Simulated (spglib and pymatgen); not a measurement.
Film: KErTe2, R-3m, hexagonal axes (No. 166), a = b = 4.4546 Å, c = 24.4807 Å, α = β = 90.00°, γ = 120.00°.

Substrate: SrTiO3, Pm-3m (No. 221), a = b = c = 3.9127 Å, α = β = γ = 90.00°; face (001).

Find a small coincidence cell for low-index faces of KErTe2 on SrTiO3 (001), and its misfit.

This is not unique; one that fits is lattice matching after Zur and McGill, cells up to 250 Å², about 3 % in length and 1 % in angle, strain as put on the film; geometry alone, chemistry at the interface ignored.

| film face | film meshes | substrate meshes | area (Å²) | side 1 (Å) | side 2 (Å) | angle (°) | strain 1 (%) | strain 2 (%) |
|---|---|---|---|---|---|---|---|---|
| (001) | 7 | 8 | 122.5 | 7.83 | 16.13 | 76.0 | +1.4 | +0.4 |
| (100) | none | – | – | – | – | – | – | – |
| (110) | 3 | 13 | 199.0 | 8.75 | 22.81 | 85.6 | +2.3 | +3.1 |
| (012) | 2 | 5 | 76.5 | 8.75 | 8.75 | 90.0 | +2.3 | -1.8 |

SrTiO3: The structure is the DFT-relaxed one (GGA, GGA+U or r2SCAN) of Materials Project entry mp-5229.

The structure is the DFT-relaxed one (GGA, GGA+U or r2SCAN) of Materials Project entry mp-9263. (spglib and pymatgen; tolerance 0.01 Å.)
